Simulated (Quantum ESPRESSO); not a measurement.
Field gradients of Ca2H3Br from the PAW reconstruction of the field gradient on a scalar-relativistic PBE ground state (a modified build of Quantum ESPRESSO, JTH datasets), 30 Ha, k-mesh 7×7×4 through Γ:

```
CELL_PARAMETERS angstrom
      3.86391     0.00000     0.00000
     -1.93196     3.34624     0.00000
      0.00000     0.00000     6.99060
ATOMIC_POSITIONS crystal
  Ca 0.66667 0.33333 0.18379
  Ca 0.33333 0.66667 0.81621
  H  0.66667 0.33333 0.85363
  H  0.33333 0.66667 0.14637
  H  0.00000 0.00000 0.00000
  Br 0.00000 0.00000 0.50000
```
The cell was made here from a computed Materials Project entry: strained by +2 % along the unique axis and by -1 % across it, atoms relaxed (PBE without dispersion, pw.x of Quantum ESPRESSO, symmetry kept). The parent is Ca2H3Br in P-3m1; whether this form has been observed was not checked. Stability against distortions was not tested.

Vzz is the sum of three terms, each taken along its main axis: the smooth valence density, the ions (nucleus and frozen core) with the augmentation charges of all other spheres, and the all-electron minus smooth density in the atom's own sphere. The split hangs on the datasets.  Cores are frozen. Against all-electron runs on small test molecules, this scheme's |Vzz| missed by −5 % on Br. Ca had no test against all-electron runs.

```csv
site,smooth valence density,ions and other spheres,own sphere,Vzz (a.u.)
"Ca (atoms 1, 2)",0.005,-0.001,…,…
Br (atom 6),-0.056,0.075,…,…
```

Q: Fill in the missing entries.

A: 
- Ca (atoms 1, 2), own sphere: 0.193
- Ca (atoms 1, 2), Vzz (a.u.): 0.197
- Br (atom 6), own sphere: 0.787
- Br (atom 6), Vzz (a.u.): 0.806
